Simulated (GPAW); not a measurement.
Worked example: self-consistent single point of NaCl (I4mm, 2 atoms in the cell) in GPAW.

Computed with PBE, GPAW PAW datasets PBE (gpaw-data 1.0.1) (plane waves; GPAW).

```
CELL_PARAMETERS angstrom
      0.00000     2.82846     2.82846
      2.82846     0.00000     2.82846
      2.82846     2.82846     0.00000
ATOMIC_POSITIONS crystal
  Na 0.00884 0.00884 0.99116
  Cl 0.50000 0.50000 0.50000
```

Reference input (self-consistent single point, DFT PBE, plane waves, GPAW PAW datasets PBE (gpaw-data 1.0.1)): mode = pw; ecut = 850 eV; xc = PBE; kpts = 3 3 3; mesh shift (steps) = 0 0 0; occupations.name = fermi-dirac; occupations.width = 0.01 eV; nbands = -8; convergence.density = 1e-05 e/electron; convergence.energy = 1e-05 eV/electron; convergence.bands = -6; symmetry.symmorphic = false. This run's input differs from it in these lines:

```diff
@@ -13,2 +13,3 @@
 calc = GPAW(mode={'name': 'pw', 'ecut': 850},
+            h=0.25,
             xc='PBE',
```

Output (repeated stretches shortened):

```
Input parameters:
  convergence: {bands: -6,
                density: 1e-05,
                energy: 1e-05}
  h: 0.25
  kpts: [3 3 3]
  maxiter: 150
  mode: {ecut: 850,
         name: pw}
  nbands: -8
  occupations: {name: fermi-dirac,
                width: 0.01}
  symmetry: {symmorphic: False,
             tolerance: 0.0005}
  xc: PBE

species:
  Na:
    name: Sodium
    Z: 11.0
    valence: 7
    core: 4
    charge: 0.0
    file: Na.PBE.gz

    # Using partial waves for Na as LCAO basis

  Cl:
    name: Chlorine
    Z: 17.0
    valence: 7
    core: 10
    charge: 0.0
    file: Cl.PBE.gz

    # Using partial waves for Cl as LCAO basis

Reference energy: -16973.559893  # eV

Spin-paired calculation

Convergence criteria:
 Maximum [total energy] change in last 3 cyles: 1e-05 eV / valence electron
 Maximum integral of absolute [dens]ity change: 1e-05 electrons / valence electron
 Maximum integral of absolute [eigenst]ate change: 4e-08 eV^2 / valence electron
 Maximum number of scf [iter]ations: 150

Symmetries present (total): 8
Symmetries with fractional translations: 0
27 k-points: 3 x 3 x 3 Monkhorst-Pack grid
6 k-points in the irreducible part of the Brillouin zone
       k-points in crystal coordinates                weights
   0:     0.00000000    0.00000000    0.00000000          1/27
   1:     0.33333333    0.00000000   -0.33333333          8/27
   2:     0.33333333    0.00000000    0.33333333          4/27
   3:     0.33333333    0.33333333   -0.33333333          4/27
   4:     0.33333333    0.33333333    0.00000000          2/27
   5:     0.33333333    0.33333333    0.33333333          8/27

Traceback (most recent call last):
   [... frames left out ...]
AssertionError
```

The program stopped before any SCF iteration. 

The starting cell has typed, rounded lattice constants, without a prior relaxation at this level. Its lattice was rescaled by up to half a per cent. One atom was moved a little off its site on purpose.
